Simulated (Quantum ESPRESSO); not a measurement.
A self-consistent single point of BN (P3m1, 4 atoms in the cell) with Quantum ESPRESSO.

Method: PBE, PseudoDojo standard norm-conserving (PBE) pseudopotentials (plane waves; Quantum ESPRESSO).

The change in words: lattice scaled by 0.98; K_POINTS: automatic 9 9 3 0 0 0 → automatic 12 12 4 0 0 0. Reference geometry:
```
BN
1.0
    2.49148     0.00000     0.00000
   -1.24574     2.15768     0.00000
    0.00000     0.00000     6.62670
B N
2 2
Cartesian
  0.00000   1.43846   1.70667
  1.24574   0.71923   4.97002
  1.24574   0.71923   1.65667
  0.00000   1.43846   4.97002
```

Reference input (self-consistent single point, DFT, PBE, plane waves, PseudoDojo standard norm-conserving (PBE) pseudopotentials): ecutwfc = 85 Ry; occupations = smearing; smearing = fd; degauss = 0.000734986 Ry; potentials = {B: B.upf, N: N.upf}; K_POINTS = automatic 9 9 3 0 0 0; conv_thr = 1e-10 Ry; mixing_beta = 0.4. This run's input differs from it in these lines:

```diff
@@ -9,4 +9,4 @@
    ibrav = 4
-   celldm(1) = 4.70821487
-   celldm(3) = 2.6597443923
+   celldm(1) = 4.61404987
+   celldm(3) = 2.6597447989
    nat = 4
@@ -26,8 +26,8 @@
 ATOMIC_POSITIONS {angstrom}
-B     0.00000000    1.43845666    1.70667345
-B     1.24574001    0.71922833    4.97002500
-N     1.24574001    0.71922833    1.65667500
-N     0.00000000    1.43845666    4.97002500
+B     0.00000000    1.40968731    1.67253998
+B     1.22082502    0.70484366    4.87062450
+N     1.22082502    0.70484366    1.62354150
+N     0.00000000    1.40968731    4.87062450
 K_POINTS {automatic}
-9 9 3  0 0 0
+12 12 4  0 0 0
```

The program printed (abridged):

```
     Self-consistent Calculation

     iteration #  1     ecut=    85.00 Ry     beta= 0.40

     total energy              =     -53.52003833 Ry
     estimated scf accuracy    <       0.80506652 Ry

     iteration #  2     ecut=    85.00 Ry     beta= 0.40

     total energy              =     -53.60860243 Ry
     estimated scf accuracy    <       0.06162710 Ry

     iteration #  3     ecut=    85.00 Ry     beta= 0.40

     total energy              =     -53.61089369 Ry
     estimated scf accuracy    <       0.01632595 Ry

   [... 6 blocks of this kind left out ...]

     iteration # 10     ecut=    85.00 Ry     beta= 0.40

     total energy              =     -53.61312548 Ry
     estimated scf accuracy    <          3.6E-09 Ry

     iteration # 11     ecut=    85.00 Ry     beta= 0.40
     End of self-consistent calculation

     the Fermi energy is     7.5199 ev

!    total energy              =     -53.61312548 Ry
     estimated scf accuracy    <          1.4E-11 Ry
     smearing contrib. (-TS)   =       0.00000000 Ry
     internal energy E=F+TS    =     -53.61312548 Ry

     convergence has been achieved in  11 iterations

     Forces acting on atoms (cartesian axes, Ry/au):

     atom    1 type  1   force =     0.00000000   -0.00000000   -0.02486914
     atom    2 type  1   force =    -0.00000000    0.00000000    0.00217245
     atom    3 type  2   force =     0.00000000   -0.00000000    0.02424681
     atom    4 type  2   force =     0.00000000   -0.00000000   -0.00155012

     Total force =     0.034835     Total SCF correction =     0.000003

          total   stress  (Ry/bohr**3)                   (kbar)     P=      241.85
   0.00233552   0.00000000   0.00000000          343.57        0.00        0.00
   0.00000000   0.00233552  -0.00000000            0.00      343.57       -0.00
   0.00000000  -0.00000000   0.00026121            0.00       -0.00       38.43

   JOB DONE.
```

The run converged in 11 iterations. Against the reference run the free energy goes up by 49.3 meV/atom, the pressure goes from 6.72 to 24.19 GPa, the largest force goes from 0.678 to 0.639 eV/Å and the gap on the mesh goes from 4.458 to 4.386 eV. The full log also holds: “c_bands:  2 eigenvalues not converged”.

The starting cell has typed, rounded lattice constants, without a prior relaxation at this level. Its lattice was rescaled by up to half a per cent. One atom was moved a little off its site on purpose. For this run, on top of that: lattice scaled by 0.98. With a pressure of about 24 GPa the cell is away from its equilibrium volume at this level.

Cost on one core of a shared machine: roughly 60 s.
